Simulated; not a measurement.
# 2H-CrTe2 bilayer (AA) in a perpendicular field, part 2 of 2

Aim: how the 2H-CrTe2 bilayer (AA) screens a field along its normal, and what the field does to its bands. A positive field points along +c.

Plane-wave DFT, r2SCAN-D4, built-in PAW.

So far, gap along the path (eV): step 3 (single point, field 0) 0.565; step 5 (field -0.1 V/Å) 0.439; step 6 (field 0.2 V/Å) 0.305; step 7 (field -0.2 V/Å) 0.305; step 8 (field 0.35 V/Å) 0.140.

## 9. Response, atoms held (continued)

Electrons, planar mean, per unit field. Induced electron density against z:

```
z (Å)  induced electron density (e/Å³ per V/Å)
  4.5                                   1.3e-5
  5.0                                   4.0e-5
  5.5                                   1.2e-4
  6.0                                   3.3e-4
  6.5                                   8.6e-4
  7.0                                  0.00189
  7.5                                  0.00316
  8.0                                  0.00281
  8.5                                   7.7e-4
  9.0                                   7.6e-4
  9.5                                   4.4e-4
 10.0                                  -5.8e-4
 10.5                                  -2.0e-4
 11.0                                   4.6e-4
 11.5                                   2.0e-4
 12.0                                  -4.0e-4
 12.5                                  -6.3e-4
 13.0                                  -9.1e-4
 13.5                                 -0.00262
 14.0                                 -0.00189
 14.5                                  -3.5e-5
 15.0                                  0.00183
 15.5                                  0.00264
 16.0                                   9.6e-4
 16.5                                   6.3e-4
 17.0                                   3.9e-4
 17.5                                  -1.6e-4
 18.0                                  -4.8e-4
 18.5                                   1.7e-4
 19.0                                   6.1e-4
 19.5                                  -4.4e-4
 20.0                                  -7.3e-4
 20.5                                  -7.6e-4
 21.0                                 -0.00274
 21.5                                 -0.00320
 22.0                                 -0.00194
 22.5                                  -8.8e-4
 23.0                                  -3.4e-4
 23.5                                  -1.2e-4
 24.0                                  -4.2e-5
 24.5                                  -1.4e-5
```

The smaller of the gaps on the path and on the k-mesh, counted as 0 under 0.03 eV. Gap against applied field:

```
applied field (V/Å)  gap (eV)
             -0.200     0.305
             -0.100     0.439
              0.000     0.565
              0.100     0.439
              0.200     0.305
              0.350     0.140
```

By hand: between -0.1 and 0.1 V/Å the dipole changes by 0.1425 e·Å, a slope of 0.7127 e·Å²/V. A perfect conductor of thickness t has p = ε₀AEt, so t = 180.95 × 0.7127 / 10.412 = 12.39 Å (e/ε₀ = 180.95 V·Å, A in Å²).

The induced dipole is that of a conductor 12.39 Å thick.

## 10. Varying the input

This step: plane-wave DFT, r2SCAN-D4, built-in PAW.

A run with a changed input: it repeats the earlier run at 0.1 V/Å with accuracy to high, kpoints.mp_grid.grid from [18, 18, 1] to [9, 9, 1], scf.mixing.algorithm to msr1 and scf.mixing.beta to 0.5.

Contents of input.yaml:

```yaml
crystal:
  lattice:
    - [3.4674491345, 0.0, 0.0]
    - [-1.7337245673, 3.0028990368, 0.0]
    - [0.0, 0.0, 29.0179016402]
  atoms:
    - { symbol: Te, position: [0.3333333333, 0.6666666667, 0.3101533706] }
    - { symbol: Cr, position: [0.0, 0.0, 0.3683214386] }
    - { symbol: Te, position: [0.3333333333, 0.6666666667, 0.4265174804] }
    - { symbol: Te, position: [0.3333333333, 0.6666666667, 0.5734825196] }
    - { symbol: Cr, position: [0.0, 0.0, 0.6316785614] }
    - { symbol: Te, position: [0.3333333333, 0.6666666667, 0.6898466294] }
kpoints:
  mp_grid: { grid: [9, 9, 1] }
  band_path:
    path: [[0, 0, 0], [0.5, 0, 0], [0.33333333, 0.33333333, 0], [0, 0, 0]]
    npoints: 16
hamiltonian:
  xc: r2scan
  dispersion: d4
scf:
  occupations: { method: fermi_dirac, width: 0.02585 }
  convergence: { dr2_threshold: 1.0e-10 }
  mixing: { algorithm: msr1, beta: 0.5 }
efield:
  axis: 3
  dipole_correction: true
  ramp_position: 0.9683
  ramp_width: 0.0634
  amplitude: 0.1
output:
  write_potential: true
  write_density: true
  volumetric_format: npy
accuracy: high
```

Run with:

```console
$ dft run input.yaml --threads 4 --pin off --max-ram 12288MiB --backend cpu --events-out ev --progress --plain --runs-dir out
```

Run time: 42 s. Hardware: 4 threads of Arm Neoverse V1, shared host; peak memory 1.6 GiB.

```
                               quantity  this run  earlier run  difference
          dipole along the normal (e·Å)   0.07127      0.07127      3.5e-7
                gap along the path (eV)    0.4387       0.4388     -5.6e-5
smallest direct gap along the path (eV)    0.4387       0.4388     -5.6e-5
```

Nothing in the table moves by 0.01 in its unit (for the dipole 0.5 % and 5e-5 e·Å). The run took 22 SCF cycles against 18.

The change did no harm here.

## 11. A changed input

Another changed input: it repeats the earlier run at 0.1 V/Å with scf.occupations.method from fermi_dirac to gaussian and scf.occupations.width from 0.02585 to 0.001.

input.yaml, as its differences from that of step 10:

```diff
@@ -13,3 +13,3 @@
 kpoints:
-  mp_grid: { grid: [9, 9, 1] }
+  mp_grid: { grid: [18, 18, 1] }
   band_path:
@@ -21,5 +21,4 @@
 scf:
-  occupations: { method: fermi_dirac, width: 0.02585 }
+  occupations: { method: gaussian, width: 0.001 }
   convergence: { dr2_threshold: 1.0e-10 }
-  mixing: { algorithm: msr1, beta: 0.5 }
 efield:
@@ -34,2 +33 @@
   volumetric_format: npy
-accuracy: high
```

Wall time 84 s (4 threads); peak memory 1.7 GiB; 5.5 min of CPU time.

This step gave:

| Item | Value |
| --- | --- |
| gap on the k-mesh | 0.4387 eV |
| dipole along the normal | 0.07125 e·Å |
| gap along the path | 0.4387 eV |
| smallest direct gap along the path | 0.4387 eV |
| gap, the smaller of path and mesh | 0.4387 eV |

Electronic bands along the path, in eV, zero at the Fermi level of the run, which the smearing sets inside the gap:

```
  point  band 43  band 44  band 45  band 46  band 47  band 48  band 49  band 50
      Γ    -0.97    -0.97    -0.64    -0.39     2.90     2.90     2.92     2.92
halfway    -1.34    -1.27    -0.87    -0.72     0.79     0.97     1.38     1.45
      M    -1.04    -0.98    -0.88    -0.85     0.44     0.57     0.62     0.76
halfway    -1.82    -1.51    -0.54    -0.40     0.39     0.53     0.82     0.97
      K    -1.83    -1.54    -0.36    -0.22     0.22     0.36     0.99     1.16
halfway    -1.44    -1.08    -0.77    -0.63     0.68     0.85     0.90     1.03
      Γ    -0.97    -0.97    -0.64    -0.39     2.90     2.90     2.92     2.92
```

```
                               quantity  this run  earlier run  difference
          dipole along the normal (e·Å)   0.07125      0.07127     -1.5e-5
                gap along the path (eV)    0.4387       0.4388     -9.8e-5
smallest direct gap along the path (eV)    0.4387       0.4388     -9.8e-5
```

Nothing in the table moves by 0.01 in its unit (for the dipole 0.5 % and 5e-5 e·Å). The run took 24 SCF cycles against 18.

On this path the gap is direct, 0.44 eV, with the valence top at K and the conduction bottom at K.

## 12. Outcome

| Property | Result |
| --- | --- |
| gap without field | 0.565 eV |
| ionisation energy, upper face | 4.95 eV |
| electron affinity, upper face | 4.38 eV |
| equivalent conductor thickness, atoms held | 12.4 Å |

What this shows: The induced dipole equals that of a perfect conductor 12.39 Å thick, while the outer atoms lie 11.02 Å apart; an out-of-plane ε follows only once a thickness t is chosen, by 1 − 1/ε = 12.39 Å / t. The gap goes from 0.56 eV to 0.14 eV at 0.35 V/Å. With the field reversed the gap is 0.31 eV at -0.2 V/Å. Semilocal functionals give gaps that are too small, and excitons are not included. The main runs have no spin polarisation; a magnetic state could lie lower and would change these results. Spin-orbit coupling is left out, which matters for the bands of elements this heavy.

[Logs are printed without paths, hosts, clocks, repeated set-up lines and the standing remarks that a program may print on its own settings, such as how far it seeks lower states.]

[Hosts, paths, dates, database ids (printed as entryN), source tags and the programs' standing remarks are cut or masked in the printed files.]

[Maps of the electrostatic potential energy from the program leave out the sawtooth potential of an applied field or a dipole correction, so their vacuum need not be flat; planar profiles and work functions include it.]
